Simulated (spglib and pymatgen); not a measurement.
Film: TaCrO4, I4₁md (No. 109), a = b = 6.5876 Å, c = 6.0276 Å, α = β = γ = 90.00°.

Substrate: SrTiO3, Pm-3m (No. 221), a = b = c = 3.9127 Å, α = β = γ = 90.00°; face (001).

Q: Find a small coincidence cell for low-index faces of TaCrO4 on SrTiO3 (001), and its misfit.

A: Several could match; the one computed here: lattice matching after Zur and McGill, cells up to 250 Å², about 3 % in length and 1 % in angle, strain as put on the film; geometry alone, chemistry at the interface ignored.

```json
[
 {"film face": "(001)", "film meshes": "none", "substrate meshes": "–", "area (Å²)": "–", "side 1 (Å)": "–", "side 2 (Å)": "–", "angle (°)": "–", "strain 1 (%)": "–", "strain 2 (%)": "–"},
 {"film face": "(100)", "film meshes": "6", "substrate meshes": "15", "area (Å²)": "229.6", "side 1 (Å)": "11.74", "side 2 (Å)": "19.56", "angle (°)": "90.0", "strain 1 (%)": "-2.6", "strain 2 (%)": "-1.0"},
 {"film face": "(110)", "film meshes": "6", "substrate meshes": "11", "area (Å²)": "168.4", "side 1 (Å)": "5.53", "side 2 (Å)": "30.56", "angle (°)": "84.8", "strain 1 (%)": "-0.3", "strain 2 (%)": "+0.3"},
 {"film face": "(101)", "film meshes": "7", "substrate meshes": "14", "area (Å²)": "214.3", "side 1 (Å)": "14.11", "side 2 (Å)": "16.13", "angle (°)": "70.3", "strain 1 (%)": "+2.3", "strain 2 (%)": "+1.4"}
]
```

SrTiO3: Coordinates from mp-5229 of the Materials Project (computed, not measured).

The structure is the DFT-relaxed one (GGA, GGA+U or r2SCAN) of Materials Project entry mp-753467. By spglib and pymatgen, symprec 0.01 Å.
